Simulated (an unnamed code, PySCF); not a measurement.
Gas-phase reaction in SMILES: CCC(=O)O -> COC(C)=O
Each molecule is optimised on its own at B3LYP-D3(BJ)/def2-TZVP (unnamed code), one conformer each, not searched for the lowest.

Property: isomerisation energy (enthalpy at 298 K, with B3LYP-D3(BJ) rigid-rotor harmonic-oscillator terms from PySCF), in kcal/mol. Cores are frozen in the correlated levels unless marked. Spin-orbit coupling is left out. Non-relativistic. Basis-set limits of correlation are two-point, X^-3; Hartree-Fock from the larger set. The bracket is a focal-point correction in the basis named.

From measured enthalpies of formation at 298 K: 10.1 kcal/mol (CCC(=O)O -108.9, CRC Handbook; COC(C)=O -98.8, CRC Handbook). It holds spin-orbit effects, and any other conformers, which the calculations lack, and core correlation, which the frozen-core levels lack. This is an older compilation, not checked against later work.

```json
[
 {"level": "HF/cc-pVTZ", "program": "unnamed code", "isomerisation energy (kcal/mol)": "8.5", "error against measurement": "-1.6"},
 {"level": "BLYP/def2-TZVPD", "program": "unnamed code", "isomerisation energy (kcal/mol)": "7.6", "error against measurement": "-2.5"},
 {"level": "revPBE-D4/def2-TZVPD", "program": "unnamed code + dftd4", "isomerisation energy (kcal/mol)": "9.4", "error against measurement": "-0.7"},
 {"level": "revPBE/def2-TZVPD", "program": "unnamed code", "isomerisation energy (kcal/mol)": "9.2", "error against measurement": "-0.9"},
 {"level": "B3LYP-D4/def2-TZVPD", "program": "unnamed code + dftd4", "isomerisation energy (kcal/mol)": "8.4", "error against measurement": "-1.7"},
 {"level": "PBE0-D4/def2-TZVP", "program": "unnamed code + dftd4", "isomerisation energy (kcal/mol)": "9.9", "error against measurement": "-0.2"},
 {"level": "BHLYP-D4/def2-TZVPD", "program": "unnamed code + dftd4", "isomerisation energy (kcal/mol)": "8.8", "error against measurement": "-1.3"},
 {"level": "r2SCAN0/def2-TZVPD", "program": "unnamed code", "isomerisation energy (kcal/mol)": "9.9", "error against measurement": "-0.2"},
 {"level": "HSE06/def2-TZVPD", "program": "unnamed code", "isomerisation energy (kcal/mol)": "10.0", "error against measurement": "-0.1"},
 {"level": "wB97X-V/def2-TZVPD", "program": "unnamed code", "isomerisation energy (kcal/mol)": "9.2", "error against measurement": "-0.9"},
 {"level": "B2GP-PLYP/def2-TZVPD", "program": "unnamed code", "isomerisation energy (kcal/mol)": "9.1", "error against measurement": "-1.0"},
 {"level": "MP2/STO-3G", "program": "unnamed code", "isomerisation energy (kcal/mol)": "-1.6", "error against measurement": "-11.7"},
 {"level": "MP2/aug-cc-pVDZ", "program": "unnamed code", "isomerisation energy (kcal/mol)": "11.9", "error against measurement": "1.8"},
 {"level": "RI-MP2/cc-pVQZ", "program": "unnamed code", "isomerisation energy (kcal/mol)": "11.0", "error against measurement": "0.9"},
 {"level": "RI-MP2/CBS(aug-cc-pVTZ,aug-cc-pVQZ)", "program": "unnamed code", "isomerisation energy (kcal/mol)": "11.0", "error against measurement": "0.9"},
 {"level": "SCS-MP2/cc-pVDZ", "program": "unnamed code", "isomerisation energy (kcal/mol)": "10.6", "error against measurement": "0.5"},
 {"level": "SCS-MP2/cc-pVTZ", "program": "unnamed code", "isomerisation energy (kcal/mol)": "9.9", "error against measurement": "-0.2"},
 {"level": "CCSD/cc-pVDZ", "program": "unnamed code", "isomerisation energy (kcal/mol)": "10.8", "error against measurement": "0.7"},
 {"level": "CCSD(T)/STO-3G", "program": "unnamed code", "isomerisation energy (kcal/mol)": "-1.8", "error against measurement": "-11.9"},
 {"level": "CCSD(T)/cc-pVTZ", "program": "unnamed code", "isomerisation energy (kcal/mol)": "10.1", "error against measurement": "0.0"},
 {"level": "RI-MP2/CBS(aug-cc-pVTZ,aug-cc-pVQZ)+[CCSD(T)-MP2]/aug-cc-pVTZ", "program": "unnamed code", "isomerisation energy (kcal/mol)": "10.2", "error against measurement": "0.1"}
]
```
